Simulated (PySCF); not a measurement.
Gas-phase reaction: SnH₃F + 2 F + 2 Cl₂ ⇌ SnCl₄ + 3 HF

Energies from PySCF, thermal terms from the rigid-rotor harmonic-oscillator model, ideal gas at 1 bar. † marks an energy on the PBE0/def2-TZVP geometry and frequencies. MP2 freezes the core. Open shells (unrestricted): F (multiplicity 2); the rest are closed-shell singlets. Spin-orbit splitting is ignored; it lowers the true energy and changes the entropy of F. B3LYP is the form with VWN-RPA correlation. Sn: scalar-relativistic def2 core potential, no spin-orbit coupling. SnH₃F: computed as isolated molecules; such fragments, hydroxides, amides, oligomers or adducts are transient or little studied in the gas. MP2 isn't extrapolated to the basis-set limit.

ωB97X-V/def2-TZVP† gives ΔH°(298 K) = -1260 kJ.

Task: What do B3LYP/def2-TZVP†, MP2/def2-TZVPP†, HF/def2-TZVP† give?

Result: B3LYP/def2-TZVP†: -1227 kJ; MP2/def2-TZVPP†: -1384 kJ; HF/def2-TZVP†: -1045 kJ. For scale, ΔH°(298 K) is -1260 kJ at this level, -1267 kJ at ωB97M-V/def2-TZVP†, and runs from -1397 to -957 kJ over the 18 levels computed.
